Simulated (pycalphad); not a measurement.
CALPHAD calculation (pycalphad, COST 507 light-alloy database (1999)), 1 atm. These are 1990s assessments: newer ones move some temperatures and phases.

Molar enthalpy of Sn-25.87Al (at.%) in equilibrium (SER reference):

```csv
T (K),H (kJ/mol),phases
1600,48.56,liquid
1500,45.63,liquid
1400,42.70,liquid
1300,39.77,liquid
1200,36.84,liquid
1100,33.91,liquid
1000,30.98,liquid
900,28.05,liquid
850,26.59,liquid
800,25.15,liquid
700,19.57,liquid + fcc
600,14.87,liquid + fcc
500,5.83,bct (Sn) + fcc
450,4.28,bct (Sn) + fcc
400,2.81,bct (Sn) + fcc
```

Cooling from 800 K to 500 K, across the freezing range, releases 19.3 kJ/mol, or 203 J/g. The slope is 29 J/(mol K) in the liquid and 31 J/(mol K) just below the solidus, where it includes any heat of precipitation. Liquidus 769 K, solidus 502 K. Changes were sought between steps of 50 K, so a narrower field can be missed.
